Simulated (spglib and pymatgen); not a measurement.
# Ta2CdO6 structure problem

```cif
data_Cd4O24Ta8
_chemical_formula_sum 'Ta8 Cd4 O24'
_space_group_name_H-M_alt 'Pbcn'
_space_group_IT_number 60
_space_group_name_Hall '-P 2n 2ab'
_cell_length_a 14.84288
_cell_length_b 5.90053
_cell_length_c 5.14966
_cell_angle_alpha 90.000
_cell_angle_beta 90.000
_cell_angle_gamma 90.000
loop_
_atom_site_label
_atom_site_type_symbol
_atom_site_symmetry_multiplicity
_atom_site_Wyckoff_symbol
_atom_site_fract_x
_atom_site_fract_y
_atom_site_fract_z
_atom_site_occupancy
Ta1 Ta 8 d 0.33458 0.32399 0.23350 1
Cd1 Cd 4 c 0.00000 0.31251 0.25000 1
O1 O 8 d 0.41375 0.11889 0.10778 1
O2 O 8 d 0.10416 0.08993 0.05119 1
O3 O 8 d 0.24453 0.13227 0.40968 1
```

Question: Which lines does a powder of this crystal give with Fe Kα radiation (λ = 1.93735 Å)?

Answer: Simulated powder pattern, Fe Kα, λ = 1.93735 Å (kinematic, ideal powder, no thermal factors, no anomalous dispersion; the 30 strongest lines at most, above 1 %, up to 2θ = 90°):

```json
[
 {"2θ (°)": "15.00", "d (Å)": "7.421", "I/Imax (%)": "5.2", "hkl": "(200)"},
 {"2θ (°)": "20.35", "d (Å)": "5.483", "I/Imax (%)": "1.8", "hkl": "(110)"},
 {"2θ (°)": "29.61", "d (Å)": "3.791", "I/Imax (%)": "23", "hkl": "(310)"},
 {"2θ (°)": "29.91", "d (Å)": "3.754", "I/Imax (%)": "3.7", "hkl": "(111)"},
 {"2θ (°)": "30.26", "d (Å)": "3.711", "I/Imax (%)": "1.8", "hkl": "(400)"},
 {"2θ (°)": "37.00", "d (Å)": "3.053", "I/Imax (%)": "100", "hkl": "(311)"},
 {"2θ (°)": "38.34", "d (Å)": "2.950", "I/Imax (%)": "10", "hkl": "(020)"},
 {"2θ (°)": "44.20", "d (Å)": "2.575", "I/Imax (%)": "15", "hkl": "(002)"},
 {"2θ (°)": "44.47", "d (Å)": "2.560", "I/Imax (%)": "18", "hkl": "(021)"},
 {"2θ (°)": "46.10", "d (Å)": "2.474", "I/Imax (%)": "12", "hkl": "(600)"},
 {"2θ (°)": "50.43", "d (Å)": "2.274", "I/Imax (%)": "1.4", "hkl": "(321)"},
 {"2θ (°)": "54.10", "d (Å)": "2.130", "I/Imax (%)": "7.5", "hkl": "(312)"},
 {"2θ (°)": "59.91", "d (Å)": "1.940", "I/Imax (%)": "6.8", "hkl": "(022)"},
 {"2θ (°)": "61.46", "d (Å)": "1.896", "I/Imax (%)": "6.4", "hkl": "(620)"},
 {"2θ (°)": "64.01", "d (Å)": "1.828", "I/Imax (%)": "13", "hkl": "(330)"},
 {"2θ (°)": "65.78", "d (Å)": "1.784", "I/Imax (%)": "14", "hkl": "(602)"},
 {"2θ (°)": "65.99", "d (Å)": "1.779", "I/Imax (%)": "19", "hkl": "(621)"},
 {"2θ (°)": "68.44", "d (Å)": "1.722", "I/Imax (%)": "1.2", "hkl": "(331)"},
 {"2θ (°)": "75.16", "d (Å)": "1.588", "I/Imax (%)": "1.3", "hkl": "(910)"},
 {"2θ (°)": "76.55", "d (Å)": "1.564", "I/Imax (%)": "13", "hkl": "(313)"},
 {"2θ (°)": "78.77", "d (Å)": "1.527", "I/Imax (%)": "5.8", "hkl": "(622)"},
 {"2θ (°)": "79.32", "d (Å)": "1.518", "I/Imax (%)": "13", "hkl": "(911)"},
 {"2θ (°)": "81.07", "d (Å)": "1.490", "I/Imax (%)": "14", "hkl": "(332)"},
 {"2θ (°)": "81.52", "d (Å)": "1.484", "I/Imax (%)": "5.9", "hkl": "(023)"},
 {"2θ (°)": "86.17", "d (Å)": "1.418", "I/Imax (%)": "6.4", "hkl": "(041)"}
]
```

The structure is the DFT-relaxed one (GGA, GGA+U or r2SCAN) of Materials Project entry mp-1208442. By spglib and pymatgen, symprec 0.01 Å.
